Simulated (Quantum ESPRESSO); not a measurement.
Cs$_{2}$ScTlBr$_{6}$, space group Fm-3m (No. 225):

```
Cs2ScTlBr6
1.0
    0.00000     5.87767     5.87767
    5.87767     0.00000     5.87767
    5.87767     5.87767     0.00000
Cs Sc Tl Br
2 1 1 6
Direct
  0.75000   0.75000   0.75000
  0.25000   0.25000   0.25000
  0.00000   0.00000   0.00000
  0.50000   0.50000   0.50000
  0.77305   0.22695   0.22695
  0.22695   0.77305   0.77305
  0.22695   0.77305   0.22695
  0.77305   0.22695   0.77305
  0.22695   0.22695   0.77305
  0.77305   0.77305   0.22695
```
The cell comes from the Materials Project (a computed structure). It is Cs2ScTlBr6 in Fm-3m; whether this form has been observed was not checked. Stability against distortions was not tested. The run has no spin polarisation.

```
site  Wyckoff letter  site symmetry
----  --------------  -------------
Cs                 c           -43m
Sc                 a           m-3m
Tl                 b           m-3m
Br                 e            4mm
```

Cores are frozen. Against all-electron runs on small test molecules, this scheme's |Vzz| missed by −5 % on Br.

Task: Where does symmetry force the field gradient to vanish or to be axial, and what does a PBE PAW density (pw.x of a modified build of Quantum ESPRESSO, JTH datasets) with the all-electron reconstruction of Petrilli and co-workers give?

Result: 
```csv
site,by symmetry,Vzz (a.u.),η_Q
Cs,vanishes (cubic site),0,–
Sc,vanishes (cubic site),0,–
Tl,vanishes (cubic site),0,–
Br,"axial, η = 0 (an axis of order 3 or more)",1.504,0.00
```
